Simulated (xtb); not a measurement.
xtb 6.7.1, GFN2-xTB: C[C](C)[Te]C(C)(C)C, charge +1, multiplicity 1, 23 atoms. The geometry is a generated start, not checked to be a minimum at this level.

run flags: --grad
method: GFN2-xTB
--acc: 1 (default)
--etemp (K): 300 (default)
basis functions: 53
valence electrons: 48

```xyz
23

C      1.9815     1.2015    -0.1143
C      2.0229    -0.2681    -0.0714
C      3.3525    -0.9020    -0.0958
Te     0.4190    -1.5084    -0.0197
C     -1.4661    -0.2370     0.0615
C     -1.4933     0.7467    -1.0908
C     -2.5462    -1.2976    -0.0926
C     -1.5455     0.4394     1.4162
H      1.1053     1.6188     0.3789
H      1.9486     1.5231    -1.1621
H      2.8858     1.6350     0.3134
H      3.9598    -0.4875    -0.9043
H      3.8872    -0.6592     0.8287
H      3.3059    -1.9862    -0.1906
H     -1.3582     0.2447    -2.0474
H     -0.7438     1.5272    -0.9894
H     -2.4693     1.2307    -1.1073
H     -2.4870    -2.0466     0.6986
H     -3.5259    -0.8264    -0.0297
H     -2.4772    -1.7978    -1.0594
H     -2.4875     0.9828     1.4808
H     -1.5273    -0.2892     2.2251
H     -0.7413     1.1560     1.5717
```

Charge 1 and multiplicity 1 are set for this test and not shown to be the ground state.

One run each on 1 thread. Values of broydamp tried: 0.02, 0.05, 0.1, 0.2, 0.4 (default), 0.6, 0.8, 1.

Q: How does the count of SCC iterations change with broydamp, and where is it least?

A: Fewest SCC iterations, within one of each other: 0.2 with 16, 0.4 (default) with 15. The count rises to 23 at 0.02. All converge to one solution.

| broydamp | SCC iterations | end |
|---|---|---|
| 0.02 | 23 | same solution |
| 0.05 | 20 | same solution |
| 0.1 | 18 | same solution |
| 0.2 | 16 | same solution |
| 0.4 (default) | 15 | same solution |
| 0.6 | 17 | same solution |
| 0.8 | 18 | same solution |
| 1 | 21 | same solution |
